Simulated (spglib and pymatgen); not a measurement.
# Ce$_{2}$HfSe$_{5}$: one structure

This cell was written in a non-standard basis with a shifted origin.

```yaml
crystal:
  lattice:
    - [12.06847, 8.41844, 0.00000]
    - [0.00000, 8.41844, -7.73397]
    - [0.00000, 0.00000, 7.73397]
  atoms:
    - { symbol: Ce, position: [0.90031, 0.62819, 0.36300] }
    - { symbol: Ce, position: [0.05141, 0.47571, 0.71052] }
    - { symbol: Ce, position: [0.55141, 0.47709, 0.30266] }
    - { symbol: Ce, position: [0.90031, 0.12681, 0.86162] }
    - { symbol: Ce, position: [0.05141, 0.97709, 0.21190] }
    - { symbol: Ce, position: [0.55141, 0.97571, 0.80128] }
    - { symbol: Ce, position: [0.40031, 0.62681, 0.95238] }
    - { symbol: Ce, position: [0.40031, 0.12819, 0.45376] }
    - { symbol: Hf, position: [0.21805, 0.55976, 0.26602] }
    - { symbol: Hf, position: [0.71805, 0.05976, 0.41388] }
    - { symbol: Hf, position: [0.73367, 0.54414, 0.75040] }
    - { symbol: Hf, position: [0.23367, 0.04414, 0.89826] }
    - { symbol: Se, position: [0.80477, 0.18706, 0.29562] }
    - { symbol: Se, position: [0.03933, 0.73848, 0.66605] }
    - { symbol: Se, position: [0.64695, 0.41684, 0.86866] }
    - { symbol: Se, position: [0.73166, 0.54615, 0.38288] }
    - { symbol: Se, position: [0.41239, 0.86542, 0.49823] }
    - { symbol: Se, position: [0.01947, 0.25834, 0.20713] }
    - { symbol: Se, position: [0.43225, 0.34556, 0.95715] }
    - { symbol: Se, position: [0.30477, 0.68706, 0.63888] }
    - { symbol: Se, position: [0.91239, 0.36542, 0.79299] }
    - { symbol: Se, position: [0.23166, 0.04615, 0.26980] }
    - { symbol: Se, position: [0.53933, 0.23848, 0.37129] }
    - { symbol: Se, position: [0.14695, 0.34488, 0.95344] }
    - { symbol: Se, position: [0.51947, 0.75834, 0.86993] }
    - { symbol: Se, position: [0.22006, 0.55775, 0.89448] }
    - { symbol: Se, position: [0.64695, 0.84488, 0.29670] }
    - { symbol: Se, position: [0.30477, 0.25902, 0.21084] }
    - { symbol: Se, position: [0.93225, 0.84556, 0.29435] }
    - { symbol: Se, position: [0.80477, 0.75902, 0.86758] }
    - { symbol: Se, position: [0.14695, 0.91684, 0.52540] }
    - { symbol: Se, position: [0.72006, 0.05775, 0.78140] }
```

Task: Determine the space group and list the independent atoms.

Result: Orthorhombic, point group mmm, Pearson symbol oP32; the primitive cell holds 32 atoms. Sites, in one of the equivalent choices of origin:

Space group Pnma (No. 62); a = 12.0685 Å, b = 8.4184 Å, c = 7.7340 Å, α = β = γ = 90.00°

| atom | site | symmetry | x | y | z |
|---|---|---|---|---|---|
| Ce | 8d | 1 | 0.1744 | 0.0007 | 0.0454 |
| Hf | 4c | .m. | 0.4922 | 0.2500 | 0.0739 |
| Se | 4c | .m. | 0.2064 | 0.2500 | 0.3314 |
| Se | 4c | .m. | 0.4942 | 0.2500 | 0.4435 |
| Se | 4c | .m. | 0.1865 | 0.7500 | 0.3526 |
| Se | 8d | 1 | 0.0789 | 0.0360 | 0.6716 |

The structure is the DFT-relaxed one (GGA, GGA+U or r2SCAN) of Materials Project entry mp-1006367. (spglib and pymatgen; tolerance 0.01 Å.)
